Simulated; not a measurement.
# AsPb2 (built on the sites of a database entry of Sr2N): the cell at rest

Task: relax AsPb2 (built on the sites of a database entry of Sr2N) tightly.

Calculated with an electronic-structure code; DFT PBEsol, scalar-relativistic, plane waves, PAW.

The structure was built from a prototype and need not be the compound's stable phase.

## 1. The starting structure

The structure is trigonal, space group R-3m (No. 166). The conventional cell has a = 3.161 Å, b = 3.161 Å, c = 16.461 Å, α = 90.00°, β = 90.00°, γ = 120.00°. Pb has 3 As at 2.15 Å nearest. Nearest to As lie 6 Pb at 2.15 Å. Farther neighbours are not listed.

Coordinates:

```cif
data_structure
_symmetry_space_group_name_H-M 'R-3m:H'
_symmetry_Int_Tables_number 166
_cell_length_a 3.1614
_cell_length_b 3.1614
_cell_length_c 16.4609
_cell_angle_alpha 90.000
_cell_angle_beta 90.000
_cell_angle_gamma 120.000
_cell_volume 142.48
loop_
_atom_site_label
_atom_site_type_symbol
_atom_site_symmetry_multiplicity
_atom_site_Wyckoff_symbol
_atom_site_fract_x
_atom_site_fract_y
_atom_site_fract_z
_atom_site_occupancy
Pb1 Pb 6 c 0.33333 0.66667 0.93057 1
As1 As 3 a 0.00000 0.00000 0.00000 1
```

## 2. A coarse first look

A quick single point on a coarse mesh tells whether the cell has a gap and how far it is from rest, which sets the k mesh and smearing that follow.

input.yaml reads:

```yaml
crystal:
  lattice:
    - [1.58071, 0.91263, 5.48696]
    - [-1.58071, 0.91263, 5.48696]
    - [0.0, -1.82525, 5.48696]
  atoms:
    - { symbol: Pb, position: [0.2639, 0.2639, 0.2639] }
    - { symbol: Pb, position: [0.7361, 0.7361, 0.7361] }
    - { symbol: As, position: [0.0, 0.0, 0.0] }
kpoints:
  mp_grid: { grid: [6, 6, 6] }
hamiltonian:
  xc: pbesol
scf:
  occupations: { method: gaussian, width: 0.1 }
output:
  forces: true
  stress: true
  eigenvalues: true
```

Started as:

```console
dft run input.yaml --threads 4 --pin off --max-ram 14336MiB --backend cpu --events-out ev --progress --plain --runs-dir out
```

Numbers of over 12 decimals in the logs are rounded to 6 here.

Output:

```text
[...]
--- Band table (eV; the first three rows and the last of 32) ---
  k-point 0: bands = [... 18 lower, 20.1394, 20.1394, 23.1003, 23.6700, 24.5737, 24.5737, 27.3189, 30.3746]
  k-point 1: bands = [... 18 lower, 16.7309, 18.8922, 22.0730, 23.3082, 25.6507, 25.8564, 27.0462, 28.8332]
  k-point 2: bands = [... 18 lower, 16.5230, 17.1946, 18.1395, 22.0187, 24.5988, 24.9644, 26.7435, 28.9749]
  k-point 31: bands = [... 18 lower, 18.8234, 20.1294, 20.1294, 23.3595, 24.7954, 24.7954, 27.1918, 29.1733]
[key lines of the parts left out:]
SCF converged after 8 iterations
Free energy (F): -28302.344697 eV
Fermi energy:    22.043286 eV
P = ⅓ Tr σ = 215.1651 GPa (2151.651 kbar)
```

Wall time 0.81 s (4 threads of Intel Xeon 6975P-C (Granite Rapids), shared host); peak memory 0.41 GiB.

This step gave:

| Item | Value |
| --- | --- |
| pressure | 215.2 GPa |
| volume per atom | 15.83 Å³ |
| gap on the k-mesh | 0 eV |

The coarse mesh shows no gap and a pressure of 215.2 GPa.

## 3. Rough relaxation

A rough relaxation comes first, because large forces or stress need no tight tolerances yet.

input.yaml: that of step 2 with these lines changed.

```diff
@@ -10,3 +10,3 @@
 kpoints:
-  mp_grid: { grid: [6, 6, 6] }
+  mp_grid: { grid: [9, 9, 9] }
 hamiltonian:
@@ -19 +19,6 @@
   eigenvalues: true
+relax:
+  adjacent_minimum: "off"
+  f_tol: 0.05
+  max_steps: 80
+  cell: { stress_tol: 0.5 }
```

Output:

```text
[...]
Crystal: 3 atoms, lattice volume = 47.493 Å³
Basis set: ecut = 420 eV, 907 PW (Γ), FFT grids on a1−a3, a2−a3, a3, exchange–correlation on 48×48×80 points (8 copies of the dense FFT grid, shifted against one another)
Bands: 26, of which v1, the nominal top of the filled ones, is band 22 counted from 1 (21 counted from 0)
Symmetry: 12 space group operations
[...]
F+E_penalty+E_count = -28322.76325661 eV   max|allowed force component| = 1.817e-2 eV/Å   (the final SCF, on the basis selected at the relaxed cell)
  cell:  # Å, volume = 86.2653 Å³
    - [2.035159, 1.175001, 6.012416]
    - [-2.035159, 1.175001, 6.012416]
    - [0, -2.349997, 6.012417]
  atoms:
    - { symbol: Pb, position: [0.237602, 0.237602, 0.237602] }
    - { symbol: Pb, position: [0.762398, 0.762398, 0.762398] }
    - { symbol: As, position: [0, 0, 0] }
[key lines of the parts left out:]
SCF converged after 5 iterations
Free energy (F): -28322.763257 eV
Fermi energy:    9.890858 eV
P = ⅓ Tr σ = -0.0843 GPa (-0.843 kbar)
```

It took 20 s on 4 threads; peak memory 0.55 GiB; 74 s of CPU time.

Step by step:

```csv
step,energy less that of the first step (eV),largest force component (eV/Å),pressure (GPa),volume (Å³)
1,0.0000,24.0799,214.04,47.49
2,-12.3345,10.9959,98.43,53.52
3,-16.6982,5.1703,53.34,58.63
4,-18.8931,2.3324,25.03,66.15
5,-19.8104,0.9260,8.25,74.46
6,-20.0016,0.2235,1.11,78.99
7,-20.0145,0.0778,-0.38,79.93
8,-20.0171,0.0574,0.06,79.17
9,-20.0177,0.0104,0.05,79.30
10*,-20.1952,0.0039,3.90,79.30
11,-20.2733,0.0106,1.90,82.57
12,-20.3136,0.1313,0.06,86.49
13,-20.3162,0.0182,-0.08,86.27
14*,-20.3172,0.0182,-0.08,86.27
```

Relaxation steps marked * repeat the geometry before them on a plane-wave basis chosen anew for their cell, so energy and pressure can jump there.

The run keeps the 12 symmetry operations that it works with, so distortions that break them were not tested.

```
     cell as run  before  after   change
           a (Å)   5.783  6.455  +11.6 %
           b (Å)   5.783  6.455  +11.6 %
           c (Å)   5.783  6.455  +11.6 %
           α (°)   31.73  36.75  +15.8 %
           β (°)   31.73  36.75  +15.8 %
           γ (°)   31.73  36.75  +15.8 %
volume (Å³/atom)   15.83  28.76  +81.6 %
```

The atoms that moved most (Å, as changes of fractional coordinates times the final cell):

```csv
atom,dx,dy,dz,length
Pb1,0.000,0.000,-0.474,0.474
Pb2,0.000,0.000,0.474,0.474
```

Final coordinates:

```
Pb As
1.0
     2.03516    1.17500    6.01242
    -2.03516    1.17500    6.01242
     0.00000   -2.35000    6.01242
Pb As
2 1
Direct
  0.23760 0.23760 0.23760
  0.76240 0.76240 0.76240
  0.00000 0.00000 0.00000
```

This step gave:

```
pressure        : -0.08435 GPa
volume per atom : 28.76 Å³
```

In this step the volume went from 15.83 to 28.76 Å³/atom.

## 4. Relaxation

Harmonic phonons are second derivatives at a point where the forces vanish, and they are wanted at zero stress, so atoms and cell are relaxed first.

input.yaml, the sections that differ from step 3:

```yaml
crystal:
  lattice:
    - [2.0351587549, 1.1750012813, 6.0124159462]
    - [-2.0351587549, 1.1750012813, 6.0124159462]
    - [0.0, -2.3499970837, 6.0124170169]
  atoms:
    - { symbol: Pb, position: [0.2376020442, 0.2376020442, 0.2376020442] }
    - { symbol: Pb, position: [0.7623979558, 0.7623979558, 0.7623979558] }
    - { symbol: As, position: [0.0, 0.0, 0.0] }
kpoints:
  mp_grid: { grid: [12, 12, 12] }
relax:
  adjacent_minimum: "off"
  f_tol: 0.005
  max_steps: 80
  cell: { stress_tol: 0.05 }
# hamiltonian, scf, output: as in step 3
```

Output:

```text
[...]
Crystal: 3 atoms, lattice volume = 86.265 Å³
Basis set: ecut = 420 eV, 1689 PW (Γ), FFT grids on a1−a3, a2−a3, a3, exchange–correlation on 60×60×90 points (8 copies of the dense FFT grid, shifted against one another)
Bands: 26, of which v1, the nominal top of the filled ones, is band 22 counted from 1 (21 counted from 0)
[... 1 set-up line left out ...]
[...]
k-points: 189 of 1728
[...]
SCF iter   1: F=—  HF=-28322.770179 eV  |F-HF|=—  |Δ(HF+E_count)|=         —  Δρ=2.66e-3  dr2=1.58e-2  ethr=1.77e-3  ⟨swp⟩=6.4  Hψ=21521  notcnv=0
[...]
SCF iter   8: F=-28322.763732 eV  HF=-28322.763732 eV  |F-HF|=2.10e-9  |Δ(HF+E_count)|=   3.79e-8  Δρ=4.18e-6  dr2=2.31e-8  ethr=2.33e-10  ⟨swp⟩=7.2  Hψ=22083  notcnv=0
SCF 1 converged in 8 iterations: F = -28322.763732 eV  dr2 = 2.31e-8
[...]
relax step   1: F+E_penalty+E_count = -28322.76373171 eV  Δ(F+E_penalty+E_count) = +0.000e0 eV  max|allowed force component| = 5.586e-2 eV/Å  Δτ_max = 0.0000 Å  P = -0.205 GPa  Ω = 86.265 Å³  (8 SCF iters, dr2 threshold 1.00e-7 eV, accepted)
Crystal: 3 atoms, lattice volume = 85.367 Å³
Basis set: ecut = 420 eV, 1677 PW (Γ), FFT grids on a1−a3, a2−a3, a3, exchange–correlation on 60×60×90 points (8 copies of the dense FFT grid, shifted against one another)
[...]
SCF iter   6: F=-28322.764720 eV  HF=-28322.764720 eV  |F-HF|=1.60e-8  |Δ(HF+E_count)|=   1.73e-7  Δρ=5.76e-6  dr2=4.17e-8  ethr=5.40e-10  ⟨swp⟩=6.1  Hψ=21876  notcnv=0
SCF 2 converged in 6 iterations: F = -28322.764720 eV  dr2 = 4.17e-8
relax step   2: F+E_penalty+E_count = -28322.76472028 eV  Δ(F+E_penalty+E_count) = -9.886e-4 eV  max|allowed force component| = 6.042e-2 eV/Å  Δτ_max = 0.0186 Å  P = -0.027 GPa  Ω = 85.367 Å³  energy of the carried Pulay correction = +1.110e-4 eV  (6 SCF iters, dr2 threshold 2.32e-7 eV, accepted)
Crystal: 3 atoms, lattice volume = 85.549 Å³
[...]
SCF iter   5: F=-28322.765217 eV  HF=-28322.765217 eV  |F-HF|=5.40e-8  |Δ(HF+E_count)|=   2.03e-7  Δρ=9.90e-6  dr2=1.59e-7  ethr=5.31e-10  ⟨swp⟩=3.9  Hψ=21687  notcnv=0
SCF 3 converged in 5 iterations: F = -28322.765217 eV  dr2 = 1.59e-7
relax step   3: F+E_penalty+E_count = -28322.76521698 eV  Δ(F+E_penalty+E_count) = -4.967e-4 eV  max|allowed force component| = 6.024e-4 eV/Å  Δτ_max = 0.0084 Å  P = +0.010 GPa  Ω = 85.549 Å³  energy of the carried Pulay correction = +8.842e-5 eV  (5 SCF iters, dr2 threshold 2.28e-7 eV, accepted)
[...]
SCF iter   6: F=-28322.765128 eV  HF=-28322.765128 eV  |F-HF|=7.28e-12  |Δ(HF+E_count)|=  2.55e-11  Δρ=6.87e-8  dr2=4.44e-12  ethr=1.00e-12  ⟨swp⟩=7.4  Hψ=25586  notcnv=0
SCF 4 converged in 6 iterations: F = -28322.765128 eV  dr2 = 4.44e-12
relax step   4: F+E_penalty+E_count = -28322.76512819 eV  Δ(F+E_penalty+E_count) = +8.879e-5 eV  max|allowed force component| = 6.467e-4 eV/Å  Δτ_max = 0.0000 Å  P = +0.010 GPa  Ω = 85.549 Å³  stress off target by 4.33e-2 GPa  SCF on the basis re-selected at this cell (its energy is not comparable with the rows above)  (6 SCF iters)
basis re-selected at this cell: Δ(F+E_penalty+E_count) = +8.879e-5 eV, ΔP = -0.000 GPa vs the last step (what re-selecting the basis moved, of the pressure what is left beyond the Pulay correction that the steps carried, after the strain that the cell walked since its last selection, with what the two solves' SCF thresholds leave and, on support functions, any second-order correction that the steps lacked; it is no m [...]
SCF converged after 6 iterations
Free energy (F): -28322.765128 eV
[...]
Internal energy: -28322.757647 eV  (E = F + TS)
E sigma→0 (E₀):  -28322.761388 eV
Entropy (-TS):   -0.007481 eV (-2.494 meV/atom)
Fermi energy:    10.001944 eV
[...]
--- Forces (eV/Å), atoms counted from 1 ---
  atom   1  Pb     0.00000000    -0.00000000    -0.00064674
  atom   2  Pb     0.00000000     0.00000000     0.00064674
  atom   3  As    -0.00000000     0.00000000     0.00000000
  max |Σ_I F_I| component: 1.16e-18 eV/Å
--- Stress (GPa, compression-positive) ---
       -0.006425       0.000000       0.000000
        0.000000      -0.006425       0.000000
        0.000000       0.000000       0.043273
  P = ⅓ Tr σ = 0.0101 GPa (0.101 kbar)
--- Band table (eV; the first three rows and the last of 189) ---
  k-point 0: bands = [... 18 lower, 9.5509, 9.5509, 10.2091, 10.6953, 12.0989, 12.0989, 14.8607, 14.8607]
  k-point 1: bands = [... 18 lower, 8.6056, 9.4118, 10.0824, 11.0358, 12.0686, 12.5494, 14.2741, 14.8600]
  k-point 2: bands = [... 18 lower, 7.5166, 9.0463, 9.0912, 11.5881, 11.8692, 12.8941, 13.7857, 15.0300]
  k-point 188: bands = [... 18 lower, 8.2482, 9.3970, 9.3970, 12.9952, 12.9952, 13.0142, 13.1582, 13.9317]
--- Relaxed structure (3 steps of the walk, 3 accepted, 1 SCFs on fresh bases) ---
[...]
cell:  # Å, volume = 85.5487 Å³
    - [2.025526, 1.169440, 6.019311]
    - [-2.025526, 1.169440, 6.019311]
    - [0, -2.338874, 6.019312]
  atoms:
    - { symbol: Pb, position: [0.237037, 0.237037, 0.237037] }
    - { symbol: Pb, position: [0.762963, 0.762963, 0.762963] }
    - { symbol: As, position: [0, 0, 0] }
```

Elapsed: 17 s, on 4 threads; peak memory 0.68 GiB; 64 s of CPU time.

Step by step:

```
step  energy less that of the first step (eV)  largest force component (eV/Å)  pressure (GPa)  volume (Å³)
   1                                   0.0000                          0.0559           -0.21        86.27
   2                                  -0.0010                          0.0604           -0.03        85.37
   3                                  -0.0015                          0.0006            0.01        85.55
  4*                                  -0.0014                          0.0006            0.01        85.55
```

Relaxation steps marked * repeat the geometry before them on a plane-wave basis chosen anew for their cell, so energy and pressure can jump there.

Forces are held to the 12 operations that the run works with; a distortion that breaks them can't arise in this run.

```csv
"conventional cell, symmetrised",before,after,change
a (Å),4.070,4.051,-0.5 %
b (Å),4.070,4.051,-0.5 %
c (Å),18.037,18.058,+0.1 %
volume (Å³/atom),28.76,28.52,-0.8 %
```

The atoms that moved most (Å, as changes of fractional coordinates times the final cell):

```csv
atom,dx,dy,dz,length
Pb2,0.000,0.000,0.010,0.010
Pb1,0.000,0.000,-0.010,0.010
```

Final coordinates:

```xyz
3
Lattice="2.0255 1.1694 6.0193 -2.0255 1.1694 6.0193 0.0000 -2.3389 6.0193" Properties=species:S:1:pos:R:3 pbc="T T T"
Pb    0.0000    0.0000    4.2804
Pb    0.0000    0.0000   13.7775
As    0.0000    0.0000    0.0000
```

This step gave:

- pressure: 0.01014 GPa
- volume per atom: 28.52 Å³

In this step the volume went from 28.76 to 28.52 Å³/atom.

## 5. Tight relaxation

Phonons need a cell at rest on their own settings, so the relaxation is repeated with tight tolerances on forces and stress, using the mesh and the filling of the phonon run that follows.

input.yaml reads:

```yaml
crystal:
  lattice:
    - [2.0255263148, 1.1694399915, 6.0193105494]
    - [-2.0255263148, 1.1694399915, 6.0193105494]
    - [0.0, -2.3388744979, 6.0193116151]
  atoms:
    - { symbol: Pb, position: [0.2370369505, 0.2370369505, 0.2370369505] }
    - { symbol: Pb, position: [0.7629630495, 0.7629630495, 0.7629630495] }
    - { symbol: As, position: [0.0, 0.0, 0.0] }
kpoints:
  mp_grid: { grid: [12, 12, 12] }
hamiltonian:
  xc: pbesol
scf:
  occupations: { method: methfessel_paxton, width: 0.2 }
output:
  forces: true
  stress: true
  eigenvalues: true
  write_density: true
  write_potential: true
  elf: true
  volumetric_format: npy
relax:
  adjacent_minimum: "off"
  f_tol: 0.001
  max_steps: 60
  cell: { stress_tol: 0.01 }
```

Output:

```text
[...]
Crystal: 3 atoms, lattice volume = 85.549 Å³
Basis set: ecut = 420 eV, 1677 PW (Γ), FFT grids on a1−a2, a2, −a2+a3, exchange–correlation on 60×90×60 points (8 copies of the dense FFT grid, shifted against one another)
Bands: 26, of which v1, the nominal top of the filled ones, is band 22 counted from 1 (21 counted from 0)
[... 1 set-up line left out ...]
[...]
--- Relaxed structure (3 steps of the walk, 3 accepted, 1 SCFs on fresh bases) ---
[...]
cell:  # Å, volume = 85.5892 Å³
    - [2.025142, 1.169218, 6.024448]
    - [-2.025142, 1.169218, 6.024448]
    - [0, -2.338431, 6.024449]
  atoms:
    - { symbol: Pb, position: [0.237077, 0.237077, 0.237077] }
    - { symbol: Pb, position: [0.762923, 0.762923, 0.762923] }
    - { symbol: As, position: [0, 0, 0] }
[key lines of the parts left out:]
SCF converged after 5 iterations
Free energy (F): -28322.761356 eV
Fermi energy:    9.996594 eV
P = ⅓ Tr σ = -0.0035 GPa (-0.035 kbar)
```

The job ended after 16 s (4 threads; peak memory 0.7 GiB; 57 s of CPU time).

Little changed from the start: no atom moved by 0.005 Å and no cell edge by 0.1 %.

Numbers from this step:

```yaml
pressure: -0.003549 GPa
volume_per_atom: 28.53 Å³
```

Valence density in the ac plane of the cell as run, not the conventional one, at fractional y = 0.000, with atoms of As within 0.2 Å of it. It is the smooth field of the valence electrons, not physical close to the nuclei.

Values in e/Å³, 9 rows by 16 columns, each cell a mean:
```
15 13  3  1  0  0  0  0  0  0  0  0  0  0  1  4
 1  2  2  1  0  0  0  0  1  1  0  0  0  0  0  0
 0  0  0  0  0  0  0  0  1  1  1  1  0  0  0  0
 0  0  0  0  0  0  0  0  0  0  1  1  1  0  0  0
 0  0  0  1  1  0  0  0  0  0  0  0  1  0  0  0
 0  0  0  0  1  1  1  0  0  0  0  0  0  0  0  0
 0  0  0  0  0  1  1  1  0  0  0  0  0  0  0  0
 1  0  0  0  0  0  0  0  0  0  0  0  1  2  4  2
14  3  0  0  0  0  0  0  0  0  0  0  0  1  7 19
```
Columns run along a (6.5 Å), rows up along c (6.5 Å). Atoms in or near the plane, at fractional coordinates: As at (0.00, 0.00).

ELF in the ac plane of the cell as run, not the conventional one, at fractional y = 0.000, with atoms of As within 0.2 Å of it. It is the smooth field of the valence electrons, not physical close to the nuclei.

Values, 9 rows by 16 columns, each cell a mean:
```
0.33 0.29 0.54 0.62 0.44 0.28 0.29 0.31 0.30 0.26 0.20 0.16 0.19 0.37 0.57 0.51
0.58 0.59 0.59 0.65 0.63 0.46 0.31 0.34 0.39 0.40 0.36 0.28 0.16 0.12 0.22 0.42
0.27 0.41 0.54 0.61 0.62 0.55 0.36 0.29 0.36 0.40 0.41 0.41 0.36 0.25 0.15 0.17
0.26 0.30 0.31 0.33 0.36 0.35 0.26 0.19 0.22 0.32 0.38 0.40 0.42 0.38 0.29 0.21
0.24 0.32 0.38 0.39 0.36 0.31 0.23 0.15 0.12 0.18 0.26 0.32 0.36 0.37 0.35 0.28
0.21 0.22 0.33 0.40 0.42 0.40 0.38 0.30 0.22 0.25 0.37 0.42 0.40 0.34 0.30 0.27
0.23 0.15 0.16 0.28 0.38 0.41 0.41 0.40 0.33 0.31 0.48 0.62 0.65 0.62 0.54 0.40
0.56 0.39 0.18 0.12 0.19 0.29 0.36 0.38 0.36 0.31 0.35 0.55 0.66 0.60 0.52 0.57
0.36 0.55 0.54 0.33 0.18 0.18 0.22 0.26 0.28 0.28 0.26 0.30 0.52 0.62 0.42 0.25
```
Columns run along a (6.5 Å), rows up along c (6.5 Å). Atoms in or near the plane, at fractional coordinates: As at (0.00, 0.00).

Electrostatic potential energy in the ac plane of the cell as run, not the conventional one, at fractional y = 0.000, with atoms of As within 0.2 Å of it. With pseudopotentials it is smooth inside the atoms' cores, unlike the true potential.

Values in eV, 9 rows by 16 columns, each cell a mean:
```
  8  12  -2   1  10  10   8   8   9  10  11  12  12  11   2   0
  2  -2  -5  -7   4   9   8   2  -4  -2   6  10  12  13  12  10
 11  10   7   5   7  10  10   7  -5 -18 -17  -7   6  11  12  12
 10   8   7   7   9  11  12  12   9   1 -13 -19 -12   3  10  11
 10   8   2  -7  -6   2   9  12  13  12   8   2  -4  -1   6   9
 11  11   8  -2 -17 -19 -10   3  10  12  12  10   9   8   8   9
 12  12  12  10   4  -9 -18 -14   2   9  10   7   2   2   6  10
  3  10  13  13  12  10   5   0   1   6   9   8  -3  -6   0  -1
  7  -1   5  11  12  12  11  10   9   9  10  11   8  -3   5  12
```
Columns run along a (6.5 Å; values clipped at the 3rd and 97th percentile), rows up along c (6.5 Å). Atoms in or near the plane, at fractional coordinates: As at (0.00, 0.00).

The largest force component left is 0.57 meV/Å and the pressure is -0.004 GPa, within the tolerances set. The cell now holds 28.53 Å³/atom.

## 6. Results

| Item | Value |
| --- | --- |
| space group after relaxation (within 0.01 Å) | R-3m |
| lattice constant a | 4.050 Å |
| lattice constant b | 4.050 Å |
| lattice constant c | 18.073 Å |
| volume per atom | 28.5 Å³ |

**Reading.** The largest force component left is 0.57 meV/Å and the pressure is -0.004 GPa, within the tolerances set. The cell now holds 28.53 Å³/atom. The relaxation keeps the symmetry of its start, so it says nothing on stability against lower symmetry. The runs are without spin polarisation, although the cell has an odd electron count. Spin-orbit coupling is left out, which can matter for the heavy elements here. The starting cell was built on a prototype and not taken from a measurement, so the phase need not exist.

[Logs are printed without paths, hosts, clocks, repeated set-up lines and the standing remarks that a program may print on its own settings, such as how far it seeks lower states.]

[Hosts, paths, dates, database ids (printed as entryN), source tags and the programs' standing remarks are cut or masked in the printed files.]
